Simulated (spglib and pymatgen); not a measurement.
Space group I4/mcm (No. 140); a = b = 7.6577 Å, c = 11.6229 Å, α = β = γ = 90.00°

```
atom  site  symmetry       x       y       z
----  ----  --------  ------  ------  ------
K       8h      m.2m  0.1864  0.3136  0.0000
K       4a       422  0.0000  0.0000  0.2500
Mn      4b      -42m  0.0000  0.5000  0.2500
H      16l       ..m  0.3725  0.1275  0.1578
H       4c     4/m..  0.0000  0.0000  0.0000
```

Question: List all atoms of the conventional cell.

Answer: 36 atoms, in fractional coordinates:

| atom | x | y | z |
|---|---|---|---|
| K | 0.1864 | 0.3136 | 0.0000 |
| K | 0.1864 | 0.6864 | 0.5000 |
| K | 0.3136 | 0.1864 | 0.5000 |
| K | 0.3136 | 0.8136 | 0.0000 |
| K | 0.6864 | 0.1864 | 0.0000 |
| K | 0.6864 | 0.8136 | 0.5000 |
| K | 0.8136 | 0.3136 | 0.5000 |
| K | 0.8136 | 0.6864 | 0.0000 |
| K | 0.0000 | 0.0000 | 0.2500 |
| K | 0.0000 | 0.0000 | 0.7500 |
| K | 0.5000 | 0.5000 | 0.2500 |
| K | 0.5000 | 0.5000 | 0.7500 |
| Mn | 0.0000 | 0.5000 | 0.2500 |
| Mn | 0.0000 | 0.5000 | 0.7500 |
| Mn | 0.5000 | 0.0000 | 0.2500 |
| Mn | 0.5000 | 0.0000 | 0.7500 |
| H | 0.1275 | 0.3725 | 0.3422 |
| H | 0.1275 | 0.3725 | 0.6578 |
| H | 0.1275 | 0.6275 | 0.1578 |
| H | 0.1275 | 0.6275 | 0.8422 |
| H | 0.3725 | 0.1275 | 0.1578 |
| H | 0.3725 | 0.1275 | 0.8422 |
| H | 0.3725 | 0.8725 | 0.3422 |
| H | 0.3725 | 0.8725 | 0.6578 |
| H | 0.6275 | 0.1275 | 0.3422 |
| H | 0.6275 | 0.1275 | 0.6578 |
| H | 0.6275 | 0.8725 | 0.1578 |
| H | 0.6275 | 0.8725 | 0.8422 |
| H | 0.8725 | 0.3725 | 0.1578 |
| H | 0.8725 | 0.3725 | 0.8422 |
| H | 0.8725 | 0.6275 | 0.3422 |
| H | 0.8725 | 0.6275 | 0.6578 |
| H | 0.0000 | 0.0000 | 0.0000 |
| H | 0.0000 | 0.0000 | 0.5000 |
| H | 0.5000 | 0.5000 | 0.0000 |
| H | 0.5000 | 0.5000 | 0.5000 |

The structure is the DFT-relaxed one (GGA, GGA+U or r2SCAN) of Materials Project entry mp-643245. (spglib and pymatgen; tolerance 0.01 Å.)
